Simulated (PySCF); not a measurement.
Gas-phase reaction: 2 SiH3 + C2H2 (acetylene) ⇌ 2 H2CSiH2

Computed with PySCF and rigid-rotor harmonic-oscillator thermochemistry at 1 bar. † marks an energy on the PBE0/def2-TZVP geometry and frequencies; other levels use their own. MP2 and CCSD(T) freeze the core. 6-31G* has spherical d functions here. Open shells (unrestricted): SiH3 (multiplicity 2); the rest are closed-shell singlets. B3LYP is the form with VWN-RPA correlation. H2CSiH2: computed as isolated molecules; such fragments, hydroxides, amides, oligomers or adducts are transient or little studied in the gas. MP2 isn't extrapolated to the basis-set limit. CCSD(T) isn't extrapolated to the basis-set limit.

| level | ΔH°(298 K), kJ |
|---|---|
| B3LYP/6-31G* | -222 |
| BLYP/def2-TZVP† | ? |
| CCSD(T)/def2-SVP† | ? |
| CCSD(T)/def2-TZVPP† | ? |
| MP2/def2-SVP† | -201 |
| PBE0/def2-TZVP | -230 |
| LDA/def2-TZVP† | -302 |

Problem. Fill in the missing entries.

Solution. 
- BLYP/def2-TZVP†, ΔH°(298 K), kJ: -218
- CCSD(T)/def2-SVP†, ΔH°(298 K), kJ: -209
- CCSD(T)/def2-TZVPP†, ΔH°(298 K), kJ: -229
